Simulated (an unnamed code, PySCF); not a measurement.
The pair A = AsH3 (SMILES [AsH3]) (first 4 atoms), B = C3H6 (SMILES C=CC); geometry from B3LYP-D3(BJ)/def2-TZVP.
(charge 0, multiplicity 1):
```xyz
13

As    -0.136    -0.106     0.230
H     -1.497     0.570     0.320
H      0.041     0.307    -1.231
H      0.587     1.136     0.733
C     -1.034     0.749     3.687
C     -0.246    -0.315     3.776
C      1.247    -0.280     3.827
H     -0.627     1.753     3.644
H     -2.112     0.656     3.652
H     -0.701    -1.302     3.811
H      1.678    -0.848     2.997
H      1.624     0.743     3.775
H      1.619    -0.737     4.749
```

Frozen-core correlation. Filled d and f shells under p-block atoms count as core.

Codes used: the unnamed code with Gaussian orbitals; PySCF for the dispersion terms.

The monomers are drawn apart, rigid, along the line of their centres of mass. Counterpoise-corrected interaction energies (kcal/mol):

```
level                   R = 4.974 Å  R = 6.395 Å
----------------------  -----------  -----------
PBE/def2-TZVPPD             -0.2775      -0.0474
PBE-D3(BJ)/def2-TZVPPD      -0.7065      -0.1500
wB97M-V/def2-TZVPPD         -0.5730      -0.1305
CCSD(T)/aug-cc-pVDZ         -0.5438      -0.1275
```

**Question.** R is the distance of the centres of mass. Find the local exponent m of E ∝ R⁻ᵐ between the two points.

**Answer.** 
m = ln(E₁/E₂)/ln(R₂/R₁): PBE/def2-TZVPPD 7.0; PBE-D3(BJ)/def2-TZVPPD 6.2; wB97M-V/def2-TZVPPD 5.9; CCSD(T)/aug-cc-pVDZ 5.8. For scale, two fixed dipoles give m = 3, dipole and quadrupole 4, quadrupoles 5, and dispersion or dipole-induced dipole 6 at long range; at these distances several terms mix, and what is left of overlap and damping shifts m, so it need not match one of them.
